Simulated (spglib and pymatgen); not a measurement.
```cif
data_F4O4Sc4
_chemical_formula_sum 'Sc4 O4 F4'
_space_group_name_H-M_alt 'P21/c'
_space_group_IT_number 14
_space_group_name_Hall '-P 2ybc'
_cell_length_a 5.28435
_cell_length_b 4.88297
_cell_length_c 5.74461
_cell_angle_alpha 90.000
_cell_angle_beta 91.279
_cell_angle_gamma 90.000
loop_
_space_group_symop_operation_xyz
  'x, y, z'
  '-x, -y, -z'
  '-x, y+1/2, -z+1/2'
  'x, -y+1/2, z+1/2'
loop_
_atom_site_label
_atom_site_type_symbol
_atom_site_symmetry_multiplicity
_atom_site_Wyckoff_symbol
_atom_site_fract_x
_atom_site_fract_y
_atom_site_fract_z
_atom_site_occupancy
Sc1 Sc 4 e 0.21904 0.49027 0.32926 1
O1 O 4 e 0.08180 0.22551 0.10024 1
F1 F 4 e 0.57457 0.27436 0.38492 1
```

Do the factor-group analysis of the Γ-point phonons.

Point group 2/m, 12 atoms in the primitive cell, 36 modes. Γ = 9Ag + 9Bg + 9Au + 9Bu. Acoustic: Au + 2Bu. IR active: 8Au + 7Bu. Raman active: 9Ag + 9Bg. Silent: none. (Labels as in phonopy's character tables, standard setting.)

Can this crystal be polar, piezoelectric or chiral, and how many independent tensor components has it?


```
Item                                                                                                         Value
------------------------  ----------------------------------------------------------------------------------------
Point group                                                                                                    2/m
Centre of inversion                                                                                            yes
Chiral (Sohncke) group                                                                                          no
Spontaneous polarisation                                                                                 forbidden
Dielectric tensor                                                       4 independent; non-zero ε11, ε22, ε33, ε13
Piezoelectric tensor                                                                                      all zero
Elastic tensor            13 independent; non-zero C11, C12, C13, C15, C22, C23, C25, C33, C35, C44, C46, C55, C66
```

(Cartesian frame: b along y, a along x; Voigt indices.)

The structure is the DFT-relaxed one (GGA, GGA+U or r2SCAN) of Materials Project entry mp-4662. Worked out with spglib and pymatgen to 0.01 Å.
